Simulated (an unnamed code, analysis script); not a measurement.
Computed results, one entry a study.

```
! title: Collinear and non-collinear states of LiMnO2
! method: PBE, PAW (library files); spinors, patterns of moment directions started one by one (and 2 further levels or steps)
! program: the unnamed code and analysis script 1
! settings of one run: cutoff 420 eV, 3×3×3 k-mesh, Fermi-Dirac occupations, smearing width 0.02 eV, spin orbit on, patterns started 7
! notes: In doubt: warnings of the run leave room for a lower electronic state (unnamed code), so energies may not be the lowest and differences between runs may mislead. Only the listed patterns were tried. Without a U, semilocal functionals delocalise the d or f electrons of such compounds, which shrinks moments, overestimates superexchange, narrows or closes the gap and can change the order.
! lowest state found: coplanar compensated
! mean cosine between nearest magnetic neighbours there: -0.5
! net moment of the lowest state: 0.0431 μB a cell
! mean moment in the lowest state: 3.05 μB
CELL_PARAMETERS angstrom
2.72037 -4.21481 0.00000
2.72037 4.21481 0.00000
-2.36769 0.00000 4.80626
ATOMIC_POSITIONS crystal
Li 0.50000 0.50000 0.50000
Li 0.83333 0.16667 0.50000
Li 0.16667 0.83333 0.50000
Mn 0.00000 0.00000 0.00000
Mn 0.33333 0.66667 0.00000
Mn 0.66667 0.33333 0.00000
O 0.72637 0.72637 0.23377
O 0.05971 0.39304 0.23377
O 0.39304 0.05971 0.23377
O 0.27363 0.27363 0.76623
O 0.60696 0.94029 0.76623
O 0.94029 0.60696 0.76623
```

Wall times in the study that this comes from, which may hold more runs than are used here (unnamed code, SCF, LiMnO2, 12 atoms, k-mesh 3×3×3, cutoff 420 eV), on shared hosts:

| level | hardware | runs | wall time |
| --- | --- | --- | --- |
| PBE, spin-polarised | 4 threads of Arm Neoverse V2 | 1 | 4.2 s |
| PBE, spin-orbit | 1 thread of Arm Neoverse V2 | 7 | 2.4 to 34 min each |

[Logs and program files are shortened in this print: banners, set-up blocks, solver, clock and traceback lines can be left out without a mark of their own.]

[Logs are printed without paths, hosts, clocks, repeated set-up lines and the standing remarks that a program may print on its own settings, such as how far it seeks lower states.]

[Hosts, paths, dates, database ids (printed as entryN), source tags and the programs' standing remarks are cut or masked in the printed files.]
